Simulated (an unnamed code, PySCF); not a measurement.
Dissociation curve of BH, singlet.

Levels of theory: NEVPT4(SD) = FIC NEVPT4(SD) on CASSCF(4,5)/aug-cc-pVQZ, frozen core (unnamed code); UKS-PBE = unrestricted PBE/aug-cc-pVQZ (unnamed code); RKS-M06-2X/6-31G* = restricted M06-2X/6-31G*, spherical d (PySCF 2.14.0).

Energies are in kcal/mol, each relative to the lowest point of its own curve near equilibrium.

| R / Å | NEVPT4(SD) | UKS-PBE | RKS-M06-2X/6-31G* |
|---|---|---|---|
| 0.99 | 20.3 | 21.1 | 22.1 |
| 1.05 | 10.2 | 10.9 | 11.3 |
| 1.13 | (withheld) | 3.3 | 3.3 |
| 1.18 | (withheld) | 0.9 | 0.9 |
| 1.22 | 0.0 | 0.1 | 0.1 |
| 1.24 | 0.0 | 0.0 | 0.0 |
| 1.27 | 0.3 | 0.1 | 0.2 |
| 1.32 | (withheld) | 1.0 | (withheld) |
| 1.38 | 3.6 | 2.9 | 3.4 |
| 1.44 | 6.6 | (withheld) | 6.4 |
| 1.53 | 11.8 | 10.2 | 11.7 |
| 1.66 | 20.3 | (withheld) | 20.4 |
| 1.89 | 35.3 | 32.6 | 36.8 |
| 2.08 | 46.4 | 44.1 | 50.0 |
| 2.20 | 52.6 | 50.8 | 57.9 |
| 2.48 | 64.4 | 64.4 | 74.7 |
| 2.73 | 71.7 | 71.8 | 87.9 |
| 3.02 | 77.1 | 76.6 | 101.0 |
| 3.39 | 80.6 | 79.6 | 114.5 |
| 3.75 | — | 80.8 | 124.9 |
| 4.35 | — | 81.4 | 136.3 |
| 4.96 | — | 81.5 | 143.1 |

### Question
Fill in the missing entries.

### Answer

- 1.13, NEVPT4(SD): 2.8
- 1.18, NEVPT4(SD): 0.7
- 1.32, NEVPT4(SD): 1.4
- 1.32, RKS-M06-2X/6-31G*: 1.2
- 1.44, UKS-PBE: 5.5
- 1.66, UKS-PBE: 18.0

Dashes: no converged value, or the column stops at the first point that the program doubted or that broke a chosen test of continuity, which isn't proof of a fault.

The unrestricted determinant behind UKS-PBE is spin-contaminated at 0.99 to 1.44, 2.48 to 4.96 Å (<S²> up to 1.0, against 0.00 for a pure singlet). The restricted form behind RKS-M06-2X/6-31G* keeps the bonding electrons paired and can't separate into open-shell fragments.
